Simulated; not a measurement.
**By hand: energy of one form of BeTe over another**

Consider the energy of one form of BeTe over another. The value is E(A) − E(B), in meV per atom.

A: BeTe (rock salt, Fm-3m), 2 atoms in the cell; this is a structure built by hand that this text hasn't matched to a measured one; metallic (partly filled levels) with PBE.
```yaml
crystal:
  lattice:
    - [0.00000, 2.67948, 2.67948]
    - [2.67948, 0.00000, 2.67948]
    - [2.67948, 2.67948, 0.00000]
  atoms:
    - { symbol: Be, position: [0.00000, 0.00000, 0.00000] }
    - { symbol: Te, position: [0.50000, 0.50000, 0.50000] }
```

B: BeTe (wurtzite, P6₃mc), 4 atoms in the cell; this is a cell whose start was taken from, or built on, an entry of a structure database, and that this text hasn't matched to a measured one.
```
CELL_PARAMETERS angstrom
      3.99033     0.00000     0.00000
     -1.99516     3.45572     0.00000
      0.00000     0.00000     6.58612
ATOMIC_POSITIONS crystal
  Be 0.66667 0.33333 0.50067
  Be 0.33333 0.66667 0.00067
  Te 0.66667 0.33333 0.87433
  Te 0.33333 0.66667 0.37433
```

The program with PAW potentials; structures come from PBE relaxations, nuclei static, no net charge. The program runs with its default PAW set. Other levels take these structures. The lattices are those relaxed with PBE, so at other levels the solids can be strained, which adds to the spread. A dispersion term (D3(BJ), or D4 for r2SCAN) was computed beside these levels and is taken off wherever the name lacks it. The PAW files were made for PBE and serve at the other functionals too. Space groups of crystals are read within 0.01 Å. Spin-orbit coupling is left out. No phonons were computed, so the higher form may be unstable once its symmetry is let go.

Total energies of the cells in eV, at zero smearing width. They compare only within one column; the weights balance every element.

```csv
cell,atoms,weight,PBE,RPBE
A: BeTe (rock salt),2,+2,-7072.41738,-7082.16793
B: BeTe (wurtzite),4,−1,-14146.86984,-14166.46106
```

PBE: 2 × (-7072.41738) − (-14146.86984) = 2.035 eV; dividing by 4 atoms gives 509 meV/atom.

RPBE: 2 × (-7082.16793) − (-14166.46106) = 2.125 eV; dividing by 4 atoms gives 531 meV/atom.

What follows from the PBE value: Against the thermal energy at 300 K, k_BT = 25.9 meV, the difference of 508.8 meV per atom is 20 k_BT. To turn the order at 1000 K, where k_BT = 86.2 meV, the higher one would need 5.9 k_B per atom more entropy.
